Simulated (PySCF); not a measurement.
Gas-phase reaction: 2 GaOH ⇌ Ga₂O + H₂ + O

Energies from PySCF, thermal terms from the rigid-rotor harmonic-oscillator model, ideal gas at 1 bar. † marks an energy on the PBE0/def2-TZVP geometry and frequencies. CCSD(T) freezes the core. Open shells (unrestricted): O (multiplicity 3); the rest are closed-shell singlets. Spin-orbit splitting is ignored; it lowers the true energy and changes the entropy of O. Ga: all electrons, no relativistic terms. GaOH: computed as isolated molecules; such fragments, hydroxides, amides, oligomers or adducts are transient or little studied in the gas. CCSD(T) isn't extrapolated to the basis-set limit.

| level | ΔH°(298 K), kJ |
|---|---|
| BLYP/def2-TZVP† | [?] |
| CCSD(T)/def2-TZVPP† | 433 |
| HF/def2-TZVP† | 238 |
| r2SCAN/def2-TZVP† | [?] |
| LDA/def2-TZVP† | 577 |

Task: Complete the blanks.

Result: 
- BLYP/def2-TZVP†, ΔH°(298 K), kJ: 452
- r2SCAN/def2-TZVP†, ΔH°(298 K), kJ: 446
